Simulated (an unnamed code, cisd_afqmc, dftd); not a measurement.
Reaction: C5H7N (SMILES Cc1ccc[nH]1) → C5H7N (1-methylpyrrole, SMILES Cn1cccc1)
Each species at its own B3LYP-D3(BJ)/def2-TZVP minimum (unnamed code).

Wanted: isomerisation energy (enthalpy at 298 K, B3LYP-D3(BJ) rigid-rotor harmonic-oscillator terms), in kcal/mol. Radicals and triplets start from unrestricted determinants; spin-orbit coupling is neglected. Cores are frozen in correlated methods. Rows without X2C or -DK are non-relativistic. The Monte Carlo rows (phaseless AFQMC, CISD trial, step 0.005/hartree) carry one-sigma bars that omit the constraint's bias. Outlying blocks are dropped, and bars are widened where a walk drifts. Over all cases where full CI ran beside it in this data, AFQMC minus full CI had a median of +0.1 mEh and passed +0.4 mEh in a tenth of the cases. CBS(X,Y): correlation extrapolated as X^-3, Hartree-Fock from the larger set. A bracket is a step between two methods taken in the basis named. Functionals run without relativity, which enters their misses. Double hybrids freeze cores in their MP2 part. 'core' is core correlation in cc-pwCVTZ, 'X2C' scalar relativity in cc-pVTZ-DK, both at CCSD(T).

From measured enthalpies of formation at 298 K: 7.0 kcal/mol (CRC Handbook, as tabulated in the package chemicals). The calculations leave out spin-orbit terms.

```
level                                                                                   program  isomerisation energy (kcal/mol)  error against that value
--------------------------------------------------------------------------  -------------------  -------------------------------  ------------------------
B3LYP-D3(BJ)/def2-TZVPD                                                         unnamed + dftd3                              6.8                      -0.2
wB97X-V/def2-TZVPD                                                                      unnamed                              7.0                       0.0
B2PLYP-D3(BJ)/def2-TZVPD                                                        unnamed + dftd3                              6.8                      -0.2
B2PLYP-D4/def2-TZVPD                                                            unnamed + dftd4                              6.7                      -0.3
B2PLYP/def2-TZVPD                                                                       unnamed                              6.8                      -0.2
CCSD(T)/cc-pVDZ                                                                         unnamed                              6.5                      -0.5
CCSD(T)/CBS(cc-pVTZ,cc-pVQZ)                                                            unnamed                              7.2                       0.2
AFQMC/CISD/cc-pVTZ                                                                   cisd_afqmc                        6.0 ± 0.6                      -1.0
CCSD(T)/CBS(cc-pVTZ,cc-pVQZ) + [AFQMC/CISD - CCSD(T)]/cc-pVTZ + core + X2C  unnamed + cisd_afqmc                        6.4 ± 0.6                      -0.6
```
